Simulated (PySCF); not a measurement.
Worked example: entropy of an ideal gas

trifluoroiodomethane (CF3I), SMILES FC(F)(F)I.

The structure is a stationary point at PBE0-D3(BJ)/def2-SVP. The def2 effective core potentials stand for the cores of I; spin–orbit coupling is left out.

PySCF with PBE0-D3(BJ)/def2-SVP gives the harmonic wavenumbers 272, 272, 285, 552, 552, 767, 1105, 1281, 1281 cm⁻¹ and the rotational temperatures 0.2773, 0.0728, 0.0728 K. The molar mass is 195.91 g/mol, the symmetry number 3, the spin multiplicity 1.

### Question
Work out the entropy at 298.15 K and 1 atm in the rigid-rotor, harmonic-oscillator model.

### Answer

Translation (Sackur–Tetrode at 1 atm): S = R[1.5 ln M + 2.5 ln T − 1.16487] = 174.6 J/(mol K).
Rotation: q = (√π/σ) T^1.5/√(θA θB θC) = 79300, S = R[ln q + 3/2] = 106.3 J/(mol K).
Vibration: with u = 1.4388 ν/T, each mode gives R[u/(e^u − 1) − ln(1 − e^−u)]:
```tsv
ν (cm⁻¹)	modes	u	S (J/(mol K))
272	2	1.31	13.25
285	1	1.38	6.29
552	2	2.66	4.52
767	1	3.70	0.99
1105	1	5.33	0.26
1281	2	6.18	0.25
```
These are all the modes. Sum 25.5 J/(mol K).
Spin: R ln 1 = 0.0 J/(mol K).
Total 306.4 J/(mol K); the program's own thermochemistry gives 306.4. Translation makes up 57 % and vibration 8 %. Anharmonicity, hindered rotation and orbital degeneracy are left out.
